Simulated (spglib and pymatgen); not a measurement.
```cif
data_Ba4Cu4F28In4
_chemical_formula_sum 'Ba4 In4 Cu4 F28'
_space_group_name_H-M_alt 'C2/c'
_space_group_IT_number 15
_space_group_name_Hall '-C 2yc'
_cell_length_a 9.66046
_cell_length_b 9.70492
_cell_length_c 7.88700
_cell_angle_alpha 90.000
_cell_angle_beta 125.041
_cell_angle_gamma 90.000
loop_
_atom_site_label
_atom_site_type_symbol
_atom_site_symmetry_multiplicity
_atom_site_Wyckoff_symbol
_atom_site_fract_x
_atom_site_fract_y
_atom_site_fract_z
_atom_site_occupancy
Ba1 Ba 4 e 0.00000 0.61572 0.25000 1
In1 In 4 a 0.00000 0.00000 0.00000 1
Cu1 Cu 4 d 0.25000 0.25000 0.50000 1
F1 F 8 f 0.28366 0.37111 0.32522 1
F2 F 4 e 0.00000 0.09614 0.25000 1
F3 F 8 f 0.11508 0.61215 0.00580 1
F4 F 8 f 0.35379 0.34965 0.00338 1
```

### Question
Which lines does a powder of this crystal give with Fe Kα radiation (λ = 1.93735 Å)?

### Answer
Simulated powder pattern, Fe Kα, λ = 1.93735 Å (kinematic, ideal powder, no thermal factors, no anomalous dispersion; the 30 strongest lines at most, above 1 %, up to 2θ = 90°):

```json
[
 {"2θ (°)": "18.18", "d (Å)": "6.131", "I/Imax (%)": "9.5", "hkl": "(110)"},
 {"2θ (°)": "23.03", "d (Å)": "4.852", "I/Imax (%)": "9.4", "hkl": "(020)"},
 {"2θ (°)": "28.36", "d (Å)": "3.955", "I/Imax (%)": "36", "hkl": "(200)"},
 {"2θ (°)": "28.92", "d (Å)": "3.879", "I/Imax (%)": "37", "hkl": "(021)"},
 {"2θ (°)": "30.36", "d (Å)": "3.699", "I/Imax (%)": "62", "hkl": "(111)"},
 {"2θ (°)": "31.30", "d (Å)": "3.591", "I/Imax (%)": "100", "hkl": "(-1 1 2)"},
 {"2θ (°)": "32.89", "d (Å)": "3.421", "I/Imax (%)": "27", "hkl": "(-2 2 1)"},
 {"2θ (°)": "36.84", "d (Å)": "3.066", "I/Imax (%)": "72", "hkl": "(220)"},
 {"2θ (°)": "37.66", "d (Å)": "3.001", "I/Imax (%)": "25", "hkl": "(-3 1 1)"},
 {"2θ (°)": "37.75", "d (Å)": "2.994", "I/Imax (%)": "43", "hkl": "(130)"},
 {"2θ (°)": "37.90", "d (Å)": "2.983", "I/Imax (%)": "40", "hkl": "(-2 2 2)"},
 {"2θ (°)": "38.01", "d (Å)": "2.974", "I/Imax (%)": "27", "hkl": "(-1 3 1)"},
 {"2θ (°)": "38.44", "d (Å)": "2.942", "I/Imax (%)": "46", "hkl": "(-3 1 2)"},
 {"2θ (°)": "46.71", "d (Å)": "2.443", "I/Imax (%)": "23", "hkl": "(112)"},
 {"2θ (°)": "47.86", "d (Å)": "2.388", "I/Imax (%)": "46", "hkl": "(221)"},
 {"2θ (°)": "49.58", "d (Å)": "2.310", "I/Imax (%)": "40", "hkl": "(-2 2 3)"},
 {"2θ (°)": "56.59", "d (Å)": "2.044", "I/Imax (%)": "24", "hkl": "(330)"},
 {"2θ (°)": "56.64", "d (Å)": "2.042", "I/Imax (%)": "12", "hkl": "(-2 4 2)"},
 {"2θ (°)": "58.31", "d (Å)": "1.988", "I/Imax (%)": "17", "hkl": "(-3 3 3)"},
 {"2θ (°)": "58.67", "d (Å)": "1.977", "I/Imax (%)": "18", "hkl": "(400)"},
 {"2θ (°)": "59.92", "d (Å)": "1.940", "I/Imax (%)": "32", "hkl": "(042)"},
 {"2θ (°)": "61.64", "d (Å)": "1.891", "I/Imax (%)": "15", "hkl": "(-4 0 4)"},
 {"2θ (°)": "61.83", "d (Å)": "1.885", "I/Imax (%)": "18", "hkl": "(-5 1 2)"},
 {"2θ (°)": "61.84", "d (Å)": "1.885", "I/Imax (%)": "20", "hkl": "(150)"},
 {"2θ (°)": "63.16", "d (Å)": "1.850", "I/Imax (%)": "9.3", "hkl": "(222)"},
 {"2θ (°)": "65.31", "d (Å)": "1.795", "I/Imax (%)": "14", "hkl": "(-2 2 4)"},
 {"2θ (°)": "68.98", "d (Å)": "1.711", "I/Imax (%)": "45", "hkl": "(-4 4 2)"},
 {"2θ (°)": "73.75", "d (Å)": "1.614", "I/Imax (%)": "17", "hkl": "(004)"},
 {"2θ (°)": "73.92", "d (Å)": "1.611", "I/Imax (%)": "11", "hkl": "(312)"},
 {"2θ (°)": "81.29", "d (Å)": "1.487", "I/Imax (%)": "9.5", "hkl": "(-2 6 2)"}
]
```

Structure: Materials Project mp-1228148, relaxed with DFT. (spglib and pymatgen; tolerance 0.01 Å.)
